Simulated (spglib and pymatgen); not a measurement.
```yaml
crystal:
  lattice:
    - [3.02749, 0.00000, 0.00000]
    - [0.00000, 3.02749, 0.00000]
    - [0.00000, 0.00000, 3.02749]
  atoms:
    - { symbol: Mn, position: [0.00000, 0.00000, 0.00000] }
    - { symbol: Rh, position: [0.50000, 0.50000, 0.50000] }
```

Q: Give the reciprocal lattice vectors (with 2π) and the volume of the Brillouin zone.

A: rows in 1/Å:
```
2.0754  0.0000  0.0000
0.0000  2.0754  0.0000
0.0000  0.0000  2.0754
```

Zone volume 8.939 Å⁻³.

Q: How many irreducible k-points remain of a Γ-centred 12×12×12 mesh, with time reversal?

A: 84 of 1728.

Q: Which high-symmetry points and path would a band plot use?

A: This is not unique; one that fits is the path of Hinuma et al. (seekpath, lattice type cP2): Γ–X, X–M, M–Γ, Γ–R, R–X, R–M.

| point | k1 | k2 | k3 |
|---|---|---|---|
| Γ | 0.0000 | 0.0000 | 0.0000 |
| X | 0.0000 | 0.5000 | 0.0000 |
| M | 0.5000 | 0.5000 | 0.0000 |
| R | 0.5000 | 0.5000 | 0.5000 |

The structure is the DFT-relaxed one (GGA, GGA+U or r2SCAN) of Materials Project entry mp-417. (spglib and pymatgen; tolerance 0.01 Å.)
